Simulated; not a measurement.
Variants of one calculation on K2SnHgSe4 (I-42m, 8 atoms in the cell)

```
CELL_PARAMETERS angstrom
     -4.02741     4.02741     3.49002
      4.02741    -4.02741     3.49002
      4.02741     4.02741    -3.49002
ATOMIC_POSITIONS crystal
  K  0.50000 0.00000 0.50000
  K  0.00000 0.50000 0.50000
  Sn 0.50000 0.50000 0.00000
  Hg 0.00000 0.00000 0.00000
  Se 0.90182 0.55938 0.00000
  Se 0.44062 0.44062 0.34244
  Se 0.55938 0.90182 0.00000
  Se 0.09818 0.09818 0.65756
```

Base run A: HSE06, default PAW files made with PBE, self-consistent single point.

Its settings: basis.ecutwfc = 420 eV; kpoints.mp_grid.grid = 2 2 2; kpoints.mp_grid.shift = 0.5 0.5 0.5; hamiltonian.xc = hse06; hamiltonian.pseudopotentials = {kind: paw} (the program's default PAW files); scf.occupations.method = fixed.

The starting cell comes from a database of computed structures (which also holds hypothetical and non-ambient phases and stackings), without a prior relaxation at this level. Its lattice was rescaled by a random factor within 2.5 % of one. Spin-orbit coupling is off. The program's pressure includes its estimate of the finite-basis (Pulay) stress. The shifted mesh does not hold Γ, so a gap read on it misses any band edge there.

ΔF is the free energy per atom less that of run A. A dash stands where there is no value to compare (another energy zero or no entropy term, no result, no spin, no clean gap, or a mesh too coarse for one). Absolute energies have different zeros for different potentials, functionals, Hubbard and dispersion terms and are not compared across them.

Runs D sample the zone with one or two k-points, far too few for so small a cell.

Run A gave: pressure (GPa) 1.27; largest force (eV/Å) 0.132; gap on the mesh (eV) 2.928; k-points 3.

Runs:
- B: hamiltonian.xc: hse06 → pbesol [PBEsol]
- C: hamiltonian.xc: hse06 → pbe0 [PBE0]
- D: kpoints.mp_grid.grid: 2 2 2 → 1 1 1
- E: scf.convergence.dr2_threshold: default (1e-07 eV) → 1e-10 eV
- F: scf.mixing.algorithm: default (the program chose MSR1) → msr1

Problem. What does run B change against A?

Solution. The pressure goes from 1.27 to 0.38 GPa, the largest force goes from 0.132 to 0.306 eV/Å and the gap on the mesh goes from 2.928 to 1.961 eV.

```json
[
 {"run": "A", "ΔF (meV/atom)": "0.00", "pressure (GPa)": "1.27", "largest force (eV/Å)": "0.132", "gap on the mesh (eV)": "2.928", "k-points": "3"},
 {"run": "B", "ΔF (meV/atom)": "–", "pressure (GPa)": "0.38", "largest force (eV/Å)": "0.306", "gap on the mesh (eV)": "1.961", "k-points": "3"},
 {"run": "C", "ΔF (meV/atom)": "–", "pressure (GPa)": "1.17", "largest force (eV/Å)": "0.123", "gap on the mesh (eV)": "3.634", "k-points": "3"},
 {"run": "D", "ΔF (meV/atom)": "109.7", "pressure (GPa)": "1.62", "largest force (eV/Å)": "0.779", "gap on the mesh (eV)": "3.058", "k-points": "1"},
 {"run": "E", "ΔF (meV/atom)": "0.00", "pressure (GPa)": "1.27", "largest force (eV/Å)": "0.131", "gap on the mesh (eV)": "2.928", "k-points": "3"},
 {"run": "F", "ΔF (meV/atom)": "0.00", "pressure (GPa)": "1.27", "largest force (eV/Å)": "0.132", "gap on the mesh (eV)": "2.928", "k-points": "3"}
]
```

Keys are those of the program.
